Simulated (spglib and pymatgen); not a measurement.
# Nd(GePd)$_{2}$ in I4/mmm

```cif
data_Ge4Nd2Pd4
_chemical_formula_sum 'Nd2 Ge4 Pd4'
_space_group_name_H-M_alt 'I4/mmm'
_space_group_IT_number 139
_space_group_name_Hall '-I 4 2'
_cell_length_a 4.32316
_cell_length_b 4.32316
_cell_length_c 10.11874
_cell_angle_alpha 90.000
_cell_angle_beta 90.000
_cell_angle_gamma 90.000
loop_
_atom_site_label
_atom_site_type_symbol
_atom_site_symmetry_multiplicity
_atom_site_Wyckoff_symbol
_atom_site_fract_x
_atom_site_fract_y
_atom_site_fract_z
_atom_site_occupancy
Nd1 Nd 2 a 0.00000 0.00000 0.00000 1
Ge1 Ge 4 e 0.00000 0.00000 0.37768 1
Pd1 Pd 4 d 0.00000 0.50000 0.25000 1
```

Q: Decompose the zone-centre vibrations into irreducible representations and say which are IR or Raman active.

A: Point group 4/mmm, 5 atoms in the primitive cell, 15 modes. Γ = A1g + B1g + 2Eg + 3A2u + 3Eu. Acoustic: A2u + Eu. IR active: 2A2u + 2Eu. Raman active: A1g + B1g + 2Eg. Silent: none. (Labels as in phonopy's character tables, standard setting.)

Q: Which tensor components does the point group allow?

A: Point group: 4/mmm
Centre of inversion: yes
Chiral (Sohncke) group: no
Spontaneous polarisation: forbidden
Dielectric tensor: 2 independent; non-zero ε11, ε22, ε33
Piezoelectric tensor: all zero
Elastic tensor: 6 independent; non-zero C11, C12, C13, C22, C23, C33, C44, C55, C66

(Cartesian frame: a along x, b in the xy plane; Voigt indices.)

Structure: Materials Project mp-4725, relaxed with DFT. Worked out with spglib and pymatgen to 0.01 Å.
